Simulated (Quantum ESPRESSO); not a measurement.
Quantum ESPRESSO run on MnAs (P3m1, 4 atoms in the cell): self-consistent single point.

Method: PBE, SSSP 1.1.2 efficiency (PBE) pseudopotentials (plane waves; Quantum ESPRESSO).

```xyz
4
Lattice="1.8656 -3.2313 0.0000 1.8656 3.2313 0.0000 0.0000 0.0000 5.7171" Properties=species:S:1:pos:R:3 pbc="T T T"
Mn     0.0000     0.0000     2.9086
Mn     0.0000     0.0000     0.0000
As     1.8656     1.0771     1.4293
As     1.8656    -1.0771     4.2878
```
Moments meant for the start (each program seeds them in its own way; μB, in the order of the atoms Mn Mn As As): 3.5 3.5 0.0 0.0.

Reference input (self-consistent single point, DFT, PBE, plane waves, SSSP 1.1.2 efficiency (PBE) pseudopotentials): ecutwfc = 50 Ry; ecutrho = 400 Ry; occupations = smearing; smearing = fd; degauss = 0.0073499 Ry; nspin = 2; potentials = {Mn: mn_pbe_v1.5.uspp.F.UPF, As: As.pbe-n-rrkjus_psl.0.2.UPF}; K_POINTS = automatic 5 5 3 0 0 0; conv_thr = 1e-11 Ry; mixing_beta = 0.3. This run's input differs from it in these lines:

```diff
@@ -17,2 +17,3 @@
     degauss = 0.0073499,
+    nbnd = 20,
     nspin = 2,
```

Log, with long lists cut:

```
     Self-consistent Calculation

     iteration #  1     ecut=    50.00 Ry     beta= 0.30

 %%%%%%%%%%%%%%%%%%%%%%%%%%%%%%%%%%%%%%%%%%%%%%%%%%%%%%%%%%%%%%%%%%%%%%%%%%%%%%
     Error in routine efermig (1):
     internal error, cannot bracket Ef
 %%%%%%%%%%%%%%%%%%%%%%%%%%%%%%%%%%%%%%%%%%%%%%%%%%%%%%%%%%%%%%%%%%%%%%%%%%%%%%

     stopping ...
```

The program stopped with an error at about iteration 1. 

The starting cell has typed, rounded lattice constants, without a prior relaxation at this level. Its lattice was rescaled by up to half a per cent. One atom was moved a little off its site on purpose.
